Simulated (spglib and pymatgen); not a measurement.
Space group Fm-3m (No. 225); a = 9.4524 Å, b = 9.4524 Å, c = 9.4524 Å, α = 90.00°, β = 90.00°, γ = 90.00°

```tsv
atom	site	symmetry	x	y	z
Cs	8c	-43m	0.2500	0.2500	0.2500
Tl	4b	m-3m	0.5000	0.5000	0.5000
Ru	4a	m-3m	0.0000	0.0000	0.0000
F	24e	4m.m	0.0000	0.0000	0.2155
```

Q: Expand the sites to the full conventional cell.

A: 40 atoms, in fractional coordinates:

| atom | x | y | z |
|---|---|---|---|
| Cs | 0.2500 | 0.2500 | 0.2500 |
| Cs | 0.2500 | 0.2500 | 0.7500 |
| Cs | 0.2500 | 0.7500 | 0.2500 |
| Cs | 0.2500 | 0.7500 | 0.7500 |
| Cs | 0.7500 | 0.2500 | 0.2500 |
| Cs | 0.7500 | 0.2500 | 0.7500 |
| Cs | 0.7500 | 0.7500 | 0.2500 |
| Cs | 0.7500 | 0.7500 | 0.7500 |
| Tl | 0.0000 | 0.0000 | 0.5000 |
| Tl | 0.0000 | 0.5000 | 0.0000 |
| Tl | 0.5000 | 0.0000 | 0.0000 |
| Tl | 0.5000 | 0.5000 | 0.5000 |
| Ru | 0.0000 | 0.0000 | 0.0000 |
| Ru | 0.0000 | 0.5000 | 0.5000 |
| Ru | 0.5000 | 0.0000 | 0.5000 |
| Ru | 0.5000 | 0.5000 | 0.0000 |
| F | 0.0000 | 0.0000 | 0.2155 |
| F | 0.0000 | 0.0000 | 0.7845 |
| F | 0.0000 | 0.2155 | 0.0000 |
| F | 0.0000 | 0.2845 | 0.5000 |
| F | 0.0000 | 0.5000 | 0.2845 |
| F | 0.0000 | 0.5000 | 0.7155 |
| F | 0.0000 | 0.7155 | 0.5000 |
| F | 0.0000 | 0.7845 | 0.0000 |
| F | 0.2155 | 0.0000 | 0.0000 |
| F | 0.2155 | 0.5000 | 0.5000 |
| F | 0.2845 | 0.0000 | 0.5000 |
| F | 0.2845 | 0.5000 | 0.0000 |
| F | 0.5000 | 0.0000 | 0.2845 |
| F | 0.5000 | 0.0000 | 0.7155 |
| F | 0.5000 | 0.2155 | 0.5000 |
| F | 0.5000 | 0.2845 | 0.0000 |
| F | 0.5000 | 0.5000 | 0.2155 |
| F | 0.5000 | 0.5000 | 0.7845 |
| F | 0.5000 | 0.7155 | 0.0000 |
| F | 0.5000 | 0.7845 | 0.5000 |
| F | 0.7155 | 0.0000 | 0.5000 |
| F | 0.7155 | 0.5000 | 0.0000 |
| F | 0.7845 | 0.0000 | 0.0000 |
| F | 0.7845 | 0.5000 | 0.5000 |

Coordinates from mp-1112339 of the Materials Project (computed, not measured). By spglib and pymatgen, symprec 0.01 Å.
